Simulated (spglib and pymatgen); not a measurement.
Simulated powder pattern, Cu Kα, λ = 1.54184 Å (kinematic, ideal powder, no thermal factors, no anomalous dispersion; the 14 strongest lines at most, above 1 %, up to 2θ = 90°):

```
2θ (°)  I/Imax (%)
------  ----------
19.25           23
22.26           12
26.93          8.7
31.32          7.5
38.76          100
45.42           13
48.09           29
49.75           18
50.15           23
52.26           24
52.50           21
73.33           10
75.55           13
86.48          8.4
```

Problem. Pick the candidate that matches the pattern.
A) Mg5Ni9P7, P-6 (No. 174), a = b = 9.2237 Å, c = 3.6380 Å, α = β = 90.00°, γ = 120.00°
B) Ho2Ni12P7, P-6 (No. 174), a = b = 8.9597 Å, c = 3.6612 Å, α = β = 90.00°, γ = 120.00°
C) Mg3(Ni10P3)2, Fm-3m (No. 225), a = b = c = 11.0919 Å, α = β = γ = 90.00°
D) Zr2Ni12P7, P-6 (No. 174), a = b = 8.9342 Å, c = 3.5673 Å, α = β = 90.00°, γ = 120.00°

Solution. A, Mg5Ni9P7, P-6 (No. 174), a = b = 9.2237 Å, c = 3.6380 Å, α = β = 90.00°, γ = 120.00°

Other candidates: Zr2Ni12P7, DFT-relaxed, Materials Project mp-18648; Mg3(Ni10P3)2, DFT-relaxed, Materials Project mp-14842; Ho2Ni12P7, DFT-relaxed, Materials Project mp-28412.

The structure is the DFT-relaxed one (GGA, GGA+U or r2SCAN) of Materials Project entry mp-1210655. By spglib and pymatgen, symprec 0.01 Å.
